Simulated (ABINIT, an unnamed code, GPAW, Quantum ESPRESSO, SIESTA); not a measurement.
One structure in several programs: Y3GaC (P1, 5 atoms in the cell)

Self-consistent single point.

```yaml
crystal:
  lattice:
    - [4.85429, 0.00000, 0.00000]
    - [0.00000, 4.85429, 0.00000]
    - [0.00000, 0.00000, 4.85429]
  atoms:
    - { symbol: Y, position: [0.50274, 0.00490, 0.49790] }
    - { symbol: Y, position: [0.98793, 0.48695, 0.48296] }
    - { symbol: Y, position: [0.49018, 0.51119, 0.99432] }
    - { symbol: Ga, position: [0.00719, 0.98888, 0.01036] }
    - { symbol: C, position: [0.51197, 0.50809, 0.51446] }
```

All programs got the same cell, k-point mesh and kind of occupations (in the unnamed code's words: kpoints.mp_grid.grid = 4 4 4; scf.occupations.method = fermi_dirac; scf.occupations.width = 0.1 eV); potentials, basis and cutoffs are each program's usual ones.

| code | model | pressure (GPa) | largest force (eV/Å) | k-points | cutoff |
|---|---|---|---|---|---|
| ABINIT | PBEsol, norm-conserving pseudopotentials (PseudoDojo nc-sr-04 PBEsol standard) | -2.11 | 0.806 | 36 | 41 Ha |
| GPAW | PBEsol, GPAW PAW datasets PBEsol (made by gpaw-setup) | – | 0.796 | 36 | 950 eV |
| Quantum ESPRESSO | PBEsol, GBRV 1.5 ultrasoft (PBESOL) pseudopotentials | -2.22 | 0.800 | 36 | 50 Ry |
| unnamed code | PBEsol, PAW files made with PBE | -2.19 | 0.800 | 36 | 420 eV |
| SIESTA | GGA PBEsol, numerical atomic orbitals DZP, PseudoDojo PBEsol standard norm-conserving potentials (rewritten from UPF to PSML) | -1.41 | 0.868 | 44 | grid 350 Ry |

Size of the force on each atom (eV/Å): Sizes of forces hide their directions.

| code | Y1 | Y2 | Y3 | Ga4 | C5 |
|---|---|---|---|---|---|
| ABINIT | 0.287 | 0.806 | 0.221 | 0.154 | 0.711 |
| GPAW | 0.287 | 0.796 | 0.211 | 0.157 | 0.698 |
| Quantum ESPRESSO | 0.287 | 0.800 | 0.215 | 0.155 | 0.704 |
| unnamed code | 0.287 | 0.800 | 0.215 | 0.155 | 0.704 |
| SIESTA | 0.275 | 0.868 | 0.276 | 0.147 | 0.794 |

A dash marks a value that a program does not give, or that is left out as unsure.

The spread over the programs that give each value: pressure within 0.81 GPa; largest force within 0.072 eV/Å.

The starting cell comes from a database of computed structures (which also holds hypothetical and non-ambient phases and stackings), without a prior relaxation at this level. Its atoms were displaced at random from the sites of space group no. 221.

Q: Why do the programs differ, and what cannot be compared?

A: Differences of this kind can come from the potentials, where these differ, and from what each basis and cutoff leave unconverged. The valence holds different numbers of electrons (ABINIT 50, GPAW 40, Quantum ESPRESSO 56, the unnamed code 50, SIESTA 50). The zero of total energies and Fermi levels follows the potentials and each program's conventions, so they are not compared here. SIESTA uses small atom-centred bases, whose incompleteness enters pressures, forces and empty levels differently from a plane-wave cutoff. The unnamed code's pressure is given at a fixed set of plane waves, as the other plane-wave codes print theirs; with its correction for the finite basis it is -2.15 GPa. The pressure of GPAW is left out: its cutoff lies under the one at which its stress was checked. The programs reduce the same mesh by symmetry to different extents, which changes the work and not the result. In the force vectors, SIESTA (by 0.094) lies more than 0.08 eV/Å from the median of the plane-wave programs.

Left out of this page: CP2K (unsound by tests on forces, stress, charge or solver warnings); Elk and FLEUR (not drawn, or without a comparable value).

Keys are those of the unnamed code.
